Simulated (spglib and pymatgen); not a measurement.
Space group C2/m (No. 12); a = 6.0380 Å, b = 8.6763 Å, c = 5.1101 Å, α = γ = 90.00°, β = 120.26°

| atom | site | symmetry | x | y | z |
|---|---|---|---|---|---|
| Cs | 2c | 2/m | 0.5000 | 0.5000 | 0.5000 |

Task: Describe the stacking of atomic layers parallel to (100) and the surface mesh of an ideal cut.

Result: Surface mesh 5.110 Å × 8.676 Å, angle 90.0°, area 44.34 Å². The stacking repeats (up to a lateral shift) every 2.608 Å. Layers (atoms within 0.1 Å grouped), per mesh:

| layer | height (Å) | atoms | gap to next (Å) |
|---|---|---|---|
| 1 | 0.00 | Cs | 2.61 |

The structure is the DFT-relaxed one (GGA, GGA+U or r2SCAN) of Materials Project entry mp-1096915. Worked out with spglib and pymatgen to 0.01 Å.
